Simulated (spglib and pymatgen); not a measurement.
Space group Pmmn, origin choice 1 (No. 59); a = 3.937 Å, b = 5.309 Å, c = 7.840 Å, α = 90.00°, β = 90.00°, γ = 90.00°

| atom | site | symmetry | x | y | z |
|---|---|---|---|---|---|
| Er | 2a | mm2 | 0.0000 | 0.0000 | 0.1451 |
| S | 2b | mm2 | 0.0000 | 0.5000 | 0.0937 |
| Cl | 2b | mm2 | 0.5000 | 0.0000 | 0.3676 |

**Question.** Do the factor-group analysis of the Γ-point phonons.

**Answer.** Point group mmm, 6 atoms in the primitive cell, 18 modes. Γ = 3Ag + 3B2g + 3B3g + 3B1u + 3B2u + 3B3u. Acoustic: B1u + B2u + B3u. IR active: 2B1u + 2B2u + 2B3u. Raman active: 3Ag + 3B2g + 3B3g. Silent: none. (Labels as in phonopy's character tables, standard setting.)

The structure is the DFT-relaxed one (GGA, GGA+U or r2SCAN) of Materials Project entry mp-27616. Worked out with spglib and pymatgen to 0.01 Å.
